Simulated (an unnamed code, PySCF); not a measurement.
System: sum formula GeHCl2 (charge +1, singlet). 
Geometry from a B3LYP-D3(BJ)/def2-TZVP (unnamed code) optimisation:
```
Ge
H 1 1.5238
Cl 1 2.0601 2 121.05
Cl 1 2.0601 2 121.05 3 180.00
```
Charge +1, spin multiplicity 1.

Total electronic energies in hartree. Valence correlation only, unless marked. No spin-orbit coupling. Frozen are the shells of the preceding noble gas and the d and f shells that filled before the atom's block. No relativistic terms. Basis-set limits of correlation are two-point, X^-3; Hartree-Fock from the larger set. [CCSD(T)-MP2]/basis is that difference in the basis named.

| level | program | energy (Eh) |
|---|---|---|
| HF/def2-SVPD | unnamed code | -2994.17578 |
| HF-D4/def2-TZVPD | PySCF + dftd4 | -2994.76330 |
| RI-HF/def2-QZVPPD | unnamed code | -2994.81886 |
| PBE/def2-TZVPD | unnamed code | -2997.09556 |
| BLYP/def2-TZVPD | unnamed code | -2997.83936 |
| B3LYP-D4/def2-TZVPD | unnamed code + dftd4 | -2997.86101 |
| PBE0/STO-3G | unnamed code | -2963.34709 |
| PBE0-D3(BJ)/def2-TZVPD | unnamed code + dftd3 | -2997.22211 |
| PBE0/def2-TZVPD | unnamed code | -2997.21867 |
| BHLYP-D4/def2-TZVPD | unnamed code + dftd4 | (withheld) |
| r2SCANh-D4/def2-TZVPD | unnamed code + dftd4 | -2997.70135 |
| r2SCANh/def2-TZVPD | unnamed code | -2997.70053 |
| wB97M-V/def2-TZVPD | unnamed code | -2997.62163 |
| PBE-QIDH/def2-TZVPD | unnamed code | (withheld) |
| RPA@PBE/def2-TZVPP | unnamed code | (withheld) |
| MP2/6-31G | unnamed code | -2994.38781 |
| MP2/def2-TZVPP | unnamed code | -2995.21453 |
| RI-MP2/CBS(def2-TZVPPD,def2-QZVPPD) | unnamed code | -2995.3584 |
| SCS-MP2/def2-TZVPPD | unnamed code | -2995.21365 |
| CCSD/def2-SVPD | unnamed code | -2994.57220 |
| CCSD(T)/def2-SVPD | unnamed code | -2994.58494 |
| RI-MP2/CBS(def2-TZVPP,def2-QZVPP)+[CCSD(T)-MP2]/def2-TZVPP | unnamed code | -2995.4210 |
| RI-MP2/CBS(def2-TZVPPD,def2-QZVPPD)+[CCSD(T)-MP2]/def2-TZVPPD | unnamed code | -2995.4207 |

### Question
Some entries are withheld; supply them.

### Answer

- BHLYP-D4/def2-TZVPD, energy (Eh): -2997.76735
- PBE-QIDH/def2-TZVPD, energy (Eh): -2996.67003
- RPA@PBE/def2-TZVPP, energy (Eh): -2995.48357
